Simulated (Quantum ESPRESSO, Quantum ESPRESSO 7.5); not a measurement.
**Complex bands of CsGeF3 (cubic perovskite type) under compression and tension**

Wanted: energy, gap and decay constants of CsGeF3 (cubic perovskite type) over a range of lattice constants.

Main program and level: Quantum ESPRESSO 7.5; plane-wave DFT, PBE, GBRV ultrasoft pseudopotentials.

The structure was built from a prototype and need not be the compound's stable phase.

**1. The starting structure**

It takes space group Pm-3m (No. 221, cubic). Conventional cell: a = 4.276 Å, b = 4.276 Å, c = 4.276 Å, α = 90.00°, β = 90.00°, γ = 90.00°. Nearest to Cs lie 12 F at 3.02 Å. F has 2 Ge at 2.14 Å and 4 Cs at 3.02 Å nearest. Nearest to Ge lie 6 F at 2.14 Å. Farther neighbours and most contacts between anions are not listed.

**2. Self-consistent run, a = 4.276 Å**

pwcond needs a cell whose third axis lies along the current and stands perpendicular to the other two.

The input, a0.scf.in:

```
&control
  prefix = 'a0.scf'
  outdir = './out'
  pseudo_dir = './pseudo'
  calculation = 'scf'
  tprnfor = .true.
/
&system
  ibrav = 0
  nat = 5
  ntyp = 3
  ecutwfc = 40
  ecutrho = 200
  occupations = 'fixed'
  nbnd = 26
/
&electrons
  conv_thr = 1e-09
  mixing_beta = 0.6
  electron_maxstep = 120
/
ATOMIC_SPECIES
  Cs  132.9055  cs_pbe_v1.uspp.F.UPF
  F   18.9984  f_pbe_v1.4.uspp.F.UPF
  Ge  72.6300  ge_pbe_v1.4.uspp.F.UPF
CELL_PARAMETERS angstrom
  4.27600000000000 0.00000000000000 0.00000000000000
  0.00000000000000 4.27600000000000 0.00000000000000
  0.00000000000000 0.00000000000000 4.27600000000000
ATOMIC_POSITIONS crystal
  Cs  0.000000000000 0.000000000000 0.000000000000
  F   0.500000000000 0.500000000000 0.000000000000
  Ge  0.500000000000 0.500000000000 0.500000000000
  F   0.500000000000 0.000000000000 0.500000000000
  F   0.000000000000 0.500000000000 0.500000000000
K_POINTS automatic
  6 6 6 0 0 0
```

Run with:

```sh
$ OMP_NUM_THREADS=1 mpirun -n 2 pw.x -nk 2 -in a0.scf.in > a0.scf.out
```

What it wrote:

```text
Program PWSCF v.7.5 starts
[citation notice left out]

     Parallel version (MPI & OpenMP), running on       2 processor cores
     Number of MPI processes:                 2
     Threads/MPI process:                     1

     MPI processes distributed on     1 nodes
[...]
Current dimensions of program PWSCF are:
     Max number of different atomic species (ntypx) = 10
     Max number of k-points (npk) =  40000
     Max angular momentum in pseudopotentials (lmaxx) =  4
     Message from routine setup:
     using ibrav=0 with symmetry is DISCOURAGED, use correct ibrav instead

     K-points division:     npool     =       2
     Subspace diagonalization in iterative solution of the eigenvalue problem:
     a serial algorithm will be used

     G-vector sticks info
     --------------------
     sticks:   dense  smooth     PW     G-vecs:    dense   smooth      PW
     Sum        1041     829    249                25269    17941    2969

     Using Slab Decomposition

     bravais-lattice index     =            0
     lattice parameter (alat)  =       8.0805  a.u.
     unit-cell volume          =     527.6060 (a.u.)^3
     number of atoms/cell      =            5
     number of atomic types    =            3
     number of electrons       =        44.00
     number of Kohn-Sham states=           26
     kinetic-energy cutoff     =      40.0000  Ry
     charge density cutoff     =     200.0000  Ry
     scf convergence threshold =      1.0E-09
     mixing beta               =       0.6000
     number of iterations used =            8  plain     mixing
     Exchange-correlation=  SLA  PW   PBX  PBC
                           (   1   4   3   4   0   0   0)

     celldm(1)=   8.080469  celldm(2)=   0.000000  celldm(3)=   0.000000
     celldm(4)=   0.000000  celldm(5)=   0.000000  celldm(6)=   0.000000

     crystal axes: (cart. coord. in units of alat)
               a(1) = (   1.000000   0.000000   0.000000 )
               a(2) = (   0.000000   1.000000   0.000000 )
               a(3) = (   0.000000   0.000000   1.000000 )

     reciprocal axes: (cart. coord. in units 2 pi/alat)
               b(1) = (  1.000000  0.000000  0.000000 )
               b(2) = (  0.000000  1.000000  0.000000 )
               b(3) = (  0.000000  0.000000  1.000000 )

     PseudoPot. # 1 for Cs read from file:
     ./pseudo/cs_pbe_v1.uspp.F.UPF
     Pseudo is Ultrasoft + core correction, Zval =  9.0
     Generated by new atomic code, or converted to UPF format
     Using radial grid of  905 points,  6 beta functions with:
                l(1) =   0
                l(2) =   0
                l(3) =   1
                l(4) =   1
                l(5) =   2
                l(6) =   2
     Q(r) pseudized with  6 coefficients,  rinner =    1.500   1.500   1.500
                                                       1.500   1.500

     PseudoPot. # 2 for F  read from file:
     ./pseudo/f_pbe_v1.4.uspp.F.UPF
     Pseudo is Ultrasoft, Zval =  7.0
     Generated by new atomic code, or converted to UPF format
     Using radial grid of  799 points,  4 beta functions with:
                l(1) =   0
                l(2) =   0
                l(3) =   1
                l(4) =   1
     Q(r) pseudized with  8 coefficients,  rinner =    0.950   0.950   0.950

     PseudoPot. # 3 for Ge read from file:
     ./pseudo/ge_pbe_v1.4.uspp.F.UPF
     Pseudo is Ultrasoft + core correction, Zval = 14.0
     Generated by new atomic code, or converted to UPF format
     Using radial grid of  873 points,  6 beta functions with:
                l(1) =   0
                l(2) =   0
                l(3) =   1
                l(4) =   1
                l(5) =   2
                l(6) =   2
     Q(r) pseudized with  8 coefficients,  rinner =    1.400   1.400   1.400
                                                       1.400   1.400

     atomic species   valence    mass     pseudopotential
     Cs                9.00   132.90550     Cs( 1.00)
     F                 7.00    18.99840     F ( 1.00)
     Ge               14.00    72.63000     Ge( 1.00)

     48 Sym. Ops., with inversion, found

   Cartesian axes

     site n.     atom                  positions (alat units)
         1        Cs     tau(   1) = (   0.0000000   0.0000000   0.0000000  )
         2        F      tau(   2) = (   0.5000000   0.5000000   0.0000000  )
         3        Ge     tau(   3) = (   0.5000000   0.5000000   0.5000000  )
         4        F      tau(   4) = (   0.5000000   0.0000000   0.5000000  )
         5        F      tau(   5) = (   0.0000000   0.5000000   0.5000000  )

     number of k points=    20
                       cart. coord. in units 2pi/alat
        k(    1) = (   0.0000000   0.0000000   0.0000000), wk =   0.0092593
        k(    2) = (   0.0000000   0.0000000   0.1666667), wk =   0.0555556
        k(    3) = (   0.0000000   0.0000000   0.3333333), wk =   0.0555556
        k(    4) = (   0.0000000   0.0000000  -0.5000000), wk =   0.0277778
        k(    5) = (   0.0000000   0.1666667   0.1666667), wk =   0.1111111
        k(    6) = (   0.0000000   0.1666667   0.3333333), wk =   0.2222222
        k(    7) = (   0.0000000   0.1666667  -0.5000000), wk =   0.1111111
        k(    8) = (   0.0000000   0.3333333   0.3333333), wk =   0.1111111
        k(    9) = (   0.0000000   0.3333333  -0.5000000), wk =   0.1111111
        k(   10) = (   0.0000000  -0.5000000  -0.5000000), wk =   0.0277778
[...]
k(   20) = (  -0.5000000  -0.5000000  -0.5000000), wk =   0.0092593

     Dense  grid:    25269 G-vectors     FFT dimensions: (  40,  40,  40)

     Smooth grid:    17941 G-vectors     FFT dimensions: (  36,  36,  36)

     Estimated max dynamical RAM per process >      69.11 MB

     Estimated total dynamical RAM >     132.04 MB

     Check: negative core charge=   -0.000001

     Initial potential from superposition of free atoms

     starting charge      43.9597, renormalised to      44.0000
     Starting wfcs are   34 randomized atomic wfcs

     total cpu time spent up to now is        1.2 secs

     per-process dynamical memory:    36.6 Mb

     Self-consistent Calculation

     iteration #  1     ecut=    40.00 Ry     beta= 0.60
     Davidson diagonalization with overlap
     ethr =  1.00E-02,  avg # of iterations =  2.4

     total cpu time spent up to now is        1.7 secs

     total energy              =    -422.66524375 Ry
     estimated scf accuracy    <       0.54781317 Ry

     iteration #  2     ecut=    40.00 Ry     beta= 0.60
[...]
total energy              =    -422.82493109 Ry
     estimated scf accuracy    <       0.41621855 Ry

     iteration #  3     ecut=    40.00 Ry     beta= 0.60
[...]
total energy              =    -422.90433820 Ry
     estimated scf accuracy    <       0.00312592 Ry

     iteration #  4     ecut=    40.00 Ry     beta= 0.60
[...]
total energy              =    -422.90487056 Ry
     estimated scf accuracy    <       0.00028983 Ry

     iteration #  5     ecut=    40.00 Ry     beta= 0.60
[...]
total energy              =    -422.90491682 Ry
     estimated scf accuracy    <       0.00000707 Ry

     iteration #  6     ecut=    40.00 Ry     beta= 0.60
[...]
total energy              =    -422.90492264 Ry
     estimated scf accuracy    <       0.00000194 Ry

     iteration #  7     ecut=    40.00 Ry     beta= 0.60
[...]
total energy              =    -422.90492304 Ry
     estimated scf accuracy    <       0.00000002 Ry

     iteration #  8     ecut=    40.00 Ry     beta= 0.60
[...]
total energy              =    -422.90492306 Ry
     estimated scf accuracy    <          8.2E-09 Ry

     iteration #  9     ecut=    40.00 Ry     beta= 0.60
[...]
End of self-consistent calculation

          k = 0.0000 0.0000 0.0000 (  2301 PWs)   bands (ev):

   -16.6175 -16.6175 -16.2152 -16.2152 -16.2152 -16.0736 -14.9124 -14.9124
   -12.4833  -0.2127  -0.2127  -0.2127   1.6384   1.6384   1.6384   2.9808
     3.3759   3.3759   3.3759   4.0074   4.0074   4.0074  12.8173  12.8173
    14.2375  15.3815

          k = 0.0000 0.0000 0.1667 (  2244 PWs)   bands (ev):

   -16.6172 -16.5781 -16.2157 -16.2157 -16.2152 -16.0216 -15.0050 -14.9116
   -12.5009  -0.2637  -0.0973  -0.0973   1.1792   1.5618   1.5618   3.2203
     3.3267   3.3424   3.3424   3.9304   3.9304   4.4453  13.0527  13.0997
    14.2465  14.7241

          k = 0.0000 0.0000 0.3333 (  2260 PWs)   bands (ev):

   -16.6167 -16.5026 -16.2166 -16.2166 -16.2152 -15.8530 -15.2520 -14.9101
   -12.5359  -0.4122   0.2106   0.2106   0.7935   1.3073   1.3073   2.9746
     3.2307   3.3248   3.3248   3.7548   3.7548   5.7461  12.5238  13.5684
    14.3397  14.3397

          k = 0.0000 0.0000-0.5000 (  2240 PWs)   bands (ev):

   -16.6164 -16.4675 -16.2170 -16.2170 -16.2152 -15.5938 -15.5477 -14.9094
   -12.5532  -0.5055   0.4777   0.4777   0.7092   1.0543   1.0543   2.8087
     3.1843   3.3635   3.3635   3.6344   3.6344   6.5041  11.8812  13.8574
    14.2175  14.2175

          k = 0.0000 0.1667 0.1667 (  2261 PWs)   bands (ev):

   -16.5987 -16.5532 -16.2162 -16.2157 -16.2157 -15.9762 -15.0463 -14.9588
   -12.5153  -0.3574  -0.1281   0.0135   0.8333   1.5114   1.8435   3.0054
     3.2566   3.2977   3.4247   3.8445   4.0003   4.8982  13.1968  13.4869
    14.0929  14.5755

          k = 0.0000 0.1667 0.3333 (  2260 PWs)   bands (ev):

   -16.5918 -16.4739 -16.2172 -16.2166 -16.2156 -15.8262 -15.2653 -14.9751
   -12.5438  -0.6760   0.0115   0.3063   0.5398   1.3189   1.9027   2.7992
     3.2459   3.2582   3.4528   3.6473   3.8805   6.0612  12.6437  13.6720
    14.1530  14.3288

[...]
highest occupied, lowest unoccupied level (ev):     9.5729   10.5975

!    total energy              =    -422.90492306 Ry
     estimated scf accuracy    <          5.9E-10 Ry

     The total energy is the sum of the following terms:
     one-electron contribution =    -220.62451843 Ry
     hartree contribution      =     143.94527120 Ry
     xc contribution           =    -116.91167422 Ry
     ewald contribution        =    -229.31400160 Ry

     convergence has been achieved in   9 iterations

     Forces acting on atoms (cartesian axes, Ry/au):

     atom    1 type  1   force =     0.00000000    0.00000000    0.00000000
     atom    2 type  2   force =     0.00000000    0.00000000    0.00000000
     atom    3 type  3   force =     0.00000000    0.00000000    0.00000000
     atom    4 type  2   force =     0.00000000    0.00000000    0.00000000
     atom    5 type  2   force =     0.00000000    0.00000000    0.00000000

     Total force =     0.000000     Total SCF correction =     0.000000

[...]
=------------------------------------------------------------------------------=
   JOB DONE.
=------------------------------------------------------------------------------=
```

Run time: 6.9 s. Hardware: 2 MPI ranks of Intel Xeon 6975P-C (Granite Rapids), shared host; peak memory 0.19 GiB.

Read from the output:

| Property | Result |
| --- | --- |
| free energy | -5753.9146 eV |
| valence top, on the run's zero | 9.573 eV |
| conduction bottom, on the run's zero | 10.60 eV |
| gap by band count | 1.025 eV |

(Continued in part 2 of 4.)

[Logs are printed without paths, hosts, clocks, repeated set-up lines and the standing remarks that a program may print on its own settings, such as how far it seeks lower states.]

[Hosts, paths, dates, database ids (printed as entryN), source tags and the programs' standing remarks are cut or masked in the printed files.]

[Maps of the electrostatic potential energy from the unnamed code leave out the sawtooth potential of an applied field or a dipole correction, so their vacuum need not be flat; planar profiles and work functions include it.]
